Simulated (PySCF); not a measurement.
Gas-phase reaction: HOBr + H₂O = HBr + 2 OH

Computed with PySCF (xtb for GFN2) and rigid-rotor harmonic-oscillator thermochemistry at 1 bar. † marks an energy on the PBE0/def2-TZVP geometry and frequencies; other levels use their own. MP2 and CCSD(T) freeze the core. Open shells (unrestricted): OH (multiplicity 2, electronic degeneracy 4); the rest are closed-shell singlets. GFN2 has no spin-polarisation term. Spin-orbit splitting is ignored; it lowers the true energy and changes the entropy of OH. B3LYP is the form with VWN-RPA correlation. Br: all electrons, no relativistic terms. MP2 isn't extrapolated to the basis-set limit; its ΔH°(298 K) is 312.3 kJ in def2-SVP and 364.2 kJ in def2-TZVPP. CCSD(T) isn't extrapolated to the basis-set limit; its ΔH°(298 K) is 276.4 kJ in def2-SVP and 320.7 kJ in def2-TZVPP. The harmonic model lacks anharmonicity and excited electronic states, which grow with temperature; levels with a mode under 35 cm⁻¹ are left out.

ΔH° and ΔS° at 298 K: B3LYP/def2-TZVP† 315 kJ, 131 J/K; CCSD(T)/def2-SVP† 276 kJ, 131 J/K; GFN2-xTB 598 kJ, 130 J/K; HF/def2-TZVP† 99 kJ, 131 J/K; M06-2X/def2-TZVP† 335 kJ, 131 J/K; MP2/def2-TZVPP† 364 kJ, 131 J/K.

### Question
With the heat capacities included, give log10 K (1 bar) at 500, 600, 800, 1400, 2500 K from B3LYP/def2-TZVP†, CCSD(T)/def2-SVP†, GFN2-xTB, HF/def2-TZVP†, M06-2X/def2-TZVP†, MP2/def2-TZVPP†.

### Answer
```csv
T (K),B3LYP/def2-TZVP†,CCSD(T)/def2-SVP†,GFN2-xTB,HF/def2-TZVP†,M06-2X/def2-TZVP†,MP2/def2-TZVPP†
500,-26.0,-22.0,-55.7,-3.4,-28.1,-31.1
600,-20.5,-17.1,-45.2,-1.6,-22.2,-24.7
800,-13.5,-11.0,-32.1,0.6,-14.8,-16.7
1400,-4.6,-3.1,-15.2,3.5,-5.3,-6.4
2500,0.7,1.5,-5.3,5.2,0.3,-0.3
```
